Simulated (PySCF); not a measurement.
Gas-phase reaction: 2 InCl + H2 → 2 InH + Cl2

Computed with PySCF and rigid-rotor harmonic-oscillator thermochemistry at 1 bar. † marks an energy on the PBE0/def2-TZVP geometry and frequencies. MP2 freezes the core. All species are closed-shell singlets. In: scalar-relativistic def2 core potential, no spin-orbit coupling. InH: computed as isolated molecules; such fragments, hydroxides, amides, oligomers or adducts are transient or little studied in the gas. MP2 isn't extrapolated to the basis-set limit.

BLYP/def2-TZVP† gives ΔH°(298 K) = 549 kJ.

Task: What do PBE0/def2-QZVP†, ωB97M-V/def2-TZVP†, MP2/def2-SVP† give?

Result: PBE0/def2-QZVP†: 553 kJ; ωB97M-V/def2-TZVP†: 552 kJ; MP2/def2-SVP†: 582 kJ. For scale, ΔH°(298 K) is 549 kJ at this level, 552 kJ at ωB97M-V/def2-TZVP†, and runs from 487 to 593 kJ over the 18 levels computed.
